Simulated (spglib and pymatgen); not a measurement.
# Mn3Pt in P6₃/mmc

Space group P6₃/mmc (No. 194); a = b = 5.229 Å, c = 4.051 Å, α = β = 90.00°, γ = 120.00°

```tsv
atom	site	symmetry	x	y	z
Mn	6h	mm2	0.1511	0.3022	0.2500
Pt	2d	-6m2	0.6667	0.3333	0.2500
```

Question: Do the factor-group analysis of the Γ-point phonons.

Answer: Point group 6/mmm, 8 atoms in the primitive cell, 24 modes. Γ = A1g + A2g + 2B1g + E1g + 3E2g + 2A2u + B1u + B2u + 3E1u + E2u. Acoustic: A2u + E1u. IR active: A2u + 2E1u. Raman active: A1g + E1g + 3E2g. Silent: A2g + 2B1g + B1u + B2u + E2u. (Labels as in phonopy's character tables, standard setting.)

Coordinates from mp-1185931 of the Materials Project (computed, not measured). Analysis: spglib and pymatgen, 0.01 Å.
